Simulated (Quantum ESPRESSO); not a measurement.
What a tighter setting buys: ecutwfc, AlP (F-43m, 2 atoms in the cell)

```
CELL_PARAMETERS angstrom
     -2.72253     0.00000     2.72253
      0.00000     2.72253     2.72253
     -2.72253     2.72253     0.00000
ATOMIC_POSITIONS crystal
  Al 0.00000 0.00000 0.00000
  P  0.75000 0.75000 0.75000
```

Method of the run: PBE, PseudoDojo standard norm-conserving (PBE) pseudopotentials (plane waves; Quantum ESPRESSO 7.5).

Base settings: ecutwfc = 45 Ry; occupations = smearing; smearing = gauss; degauss = 0.00147 Ry; potentials = {Al: Al.upf, P: P.upf}; K_POINTS = automatic 8 8 8 0 0 0; conv_thr = 1e-10 Ry.

Misses are taken against the tightest run, 90 Ry, which need not be fully converged itself. The energy is the free energy per atom.

The count of work is k-points × plane waves × bands × iterations; it is no time, and leaves out set-up, grids and terms that scale otherwise. 

The starting cell comes from a database of computed structures (which also holds hypothetical and non-ambient phases and stackings), without a prior relaxation at this level. Its lattice was rescaled by a random factor within 2.5 % of one.

The runs (ecutwfc): 18 Ry | 22 Ry | 27 Ry | 31 Ry | 36 Ry | 40 Ry | 45 Ry | 52 Ry | 58 Ry | 68 Ry | 79 Ry | 90 Ry.

Problem. Which is the coarsest setting among those run that, with all tighter ones, holds the energy within 5 meV/atom of the reference, and what does it save?

Solution. 31 Ry, off by 3.7 meV/atom; it needs 0.21 of the reference's count of work.

Problem. Which is the coarsest setting among those run that, with all tighter ones, holds the energy within 1 meV/atom of the reference, and what does it save?

Solution. 36 Ry, off by 0.85 meV/atom; it needs 0.25 of the reference's count of work.

Problem. What does the step from 18 Ry to 40 Ry buy?

Solution. It takes the miss in the energy from 150 to 0.48 meV/atom, for 3.3 times the count of work.

```
ecutwfc  energy less reference (meV/atom)  pressure less reference (GPa)  gap on the mesh less reference (eV)  count of work / reference
-------  --------------------------------  -----------------------------  -----------------------------------  -------------------------
18 Ry                              145.08                          -2.79                                0.039                      0.091
22 Ry                               49.52                          -1.30                                0.019                       0.13
27 Ry                               12.56                          -0.46                                0.004                       0.17
31 Ry                                3.67                          -0.17                                0.002                       0.21
36 Ry                                0.85                          -0.03                                0.001                       0.25
40 Ry                                0.48                           0.00                                0.000                       0.30
45 Ry                                0.40                           0.00                                0.000                       0.36
52 Ry                                0.30                           0.00                                0.000                       0.44
58 Ry                                0.26                           0.00                                0.000                       0.52
68 Ry                                0.18                           0.00                                0.000                       0.66
79 Ry                                0.07                           0.00                                0.000                       0.82
90 Ry                                0.00                           0.00                                0.000                        1.0
```
